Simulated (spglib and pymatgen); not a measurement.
Space group F-43m (No. 216); a = b = c = 14.154 Å, α = β = γ = 90.00°

| atom | site | symmetry | x | y | z |
|---|---|---|---|---|---|
| La | 16e | .3m | 0.3469 | 0.3469 | 0.3469 |
| La | 24f | 2.mm | 0.0000 | 0.0000 | 0.1927 |
| La | 24g | 2.mm | 0.2500 | 0.2500 | 0.5614 |
| Cd | 16e | .3m | 0.5780 | 0.5780 | 0.5780 |
| Ni | 16e | .3m | 0.1418 | 0.1418 | 0.1418 |

**Question.** Decompose the zone-centre vibrations into irreducible representations and say which are IR or Raman active.

**Answer.** Point group -43m, 24 atoms in the primitive cell, 72 modes. Γ = 5A1 + 5E + 7T1 + 12T2. Acoustic: T2. IR active: 11T2. Raman active: 5A1 + 5E + 11T2. Silent: 7T1. (Labels as in phonopy's character tables, standard setting.)

The structure is the DFT-relaxed one (GGA, GGA+U or r2SCAN) of Materials Project entry mp-1211864. Analysis: spglib and pymatgen, 0.01 Å.
